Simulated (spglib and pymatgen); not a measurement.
# Sr structure problem

```
CELL_PARAMETERS angstrom
      4.30120     0.00000     0.00000
     -2.15060     3.72495     0.00000
      0.00000     0.00000     7.04456
ATOMIC_POSITIONS crystal
  Sr 0.33333 0.66667 0.25000
  Sr 0.66667 0.33333 0.75000
```

Problem. Write the same structure as an XYZ file.

Solution. 
```xyz
2
Lattice="4.3012 0.0000 0.0000 -2.1506 3.7249 0.0000 0.0000 0.0000 7.0446" Properties=species:S:1:pos:R:3 pbc="T T T"
Sr     0.0000     2.4833     1.7611
Sr     2.1506     1.2416     5.2834
```

The structure is the DFT-relaxed one (GGA, GGA+U or r2SCAN) of Materials Project entry mp-139. Analysis: spglib and pymatgen, 0.01 Å.
